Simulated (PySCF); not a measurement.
Computed shifts of a molecule CH8OSi2, PBE0/pcSseg-1 (PySCF), GIAO, gas phase, atoms alike by connectivity averaged where their shifts nearly agree, in ppm (number of nuclei): ²⁹Si: -9.5 (1), -74.7 (1). ¹³C: -2.7 (1). ¹H: 5.30 (1), 5.07 (1), 4.16 (3), 1.00 (1), 0.53 (1), 0.29 (1). References: ¹⁷O against H2O (σ = 334.2 ppm); ²⁹Si against TMS (σ = 352.7 ppm); ¹³C against TMS (σ = 186.3 ppm); ¹H against TMS (σ = 31.56 ppm), references at their B3LYP-D3(BJ)/def2-TZVP geometries, non-relativistic. Coordinates come from a r2SCAN-D4/def2-SVP optimisation. The values are those of a single conformer.

Q: Which molecule gave these data?
A. C[Si@@H](O)[SiH3]
B. O[SiH2]C[SiH3]
C. C[SiH2]O[SiH3]
D. CO[SiH2][SiH3]

A: B, O[SiH2]C[SiH3]
